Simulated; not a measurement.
DFT, PBE, plane waves, the program's default PAW files: Au(111) slab of 8 layers, 1x1, N adatom, atoms displaced (Au8N), unrelaxed, 9 atoms. Basis and mesh were picked for this test and aren't claimed converged.

```yaml
cell: 2.88, 2.88, 38.08 Å; 90, 90, 60°
distance_to_the_nearest_atom: 2.07 to 2.87 Å
task: single point
k mesh: 10×10×1
hamiltonian.xc: pbe
kind_of_files: paw
scf.occupations.method: gaussian
scf.occupations.width: 0.05 eV
output.forces: true
binding of workers (--pin): off
k-point pools (--kpoint-pools): 1
memory maximum (--max-ram): 8GiB
accuracy: medium (default)
basis.precision: auto (default)
basis.xc_grid: 2 (default)
scf.eigensolver.kind: auto (default)
scf.convergence.dr2_threshold: 1e-07 (default)
scf.lower_state_search: light (default)
k-points after symmetry: 52
bands_at_the_start: 88
electrons: 157
plane waves at Γ: 5371
cutoff (eV): 420
FFT grid: 20×20×256
symmetry_operations: 1
```

Settings of this run: scf.mixing.algorithm = auto, scf.mixing.preconditioner = none; 4 threads.

```tsv
iteration	dr2 (eV)	Hψ
1	6.25e1	19261
2	9.91e4	99803
3	4.46e1	61945
4	3.08e1	8334
5	1.35e1	6259
6	2.69e0	6154
7	1.69e-2	4482
8	5.45e-1	8013
9	3.94e-1	7521
10	1.20e-2	4671
11	1.35e-3	4475
12	1.38e-3	5714
13	8.99e-3	4559
14	8.95e-3	4766
15	1.01e-3	4749
16	3.13e-5	4795
17	4.59e-5	5920
18	9.88e-7	4429
19	1.06e-6	6896
20	1.60e-6	4433
21	5.00e-6	4432
22	8.37e-7	4562
23	9.95e-8	35192
```

It converged after 23 SCF iterations (all cycles of the run, searches included).

Question: The cycle is slow. Which setting should be changed?

Answer: This is not unique; one that fits is scf.mixing.preconditioner = auto (default) (12 SCF iterations (all cycles of the run, searches included)) or scf.mixing.preconditioner = ldos (12 SCF iterations (all cycles of the run, searches included)), all else kept. The other changes of this size gave: scf.mixing.algorithm = broyden (23); scf.mixing.preconditioner = local_kerker (25); scf.mixing.preconditioner = kerker_dos (47); scf.mixing.preconditioner = kerker (52). The first change moves the result by: energy under 0.001 meV/atom, forces (largest component) 0.034 meV/Å. Counts are of single runs.

Keys are those of the program.
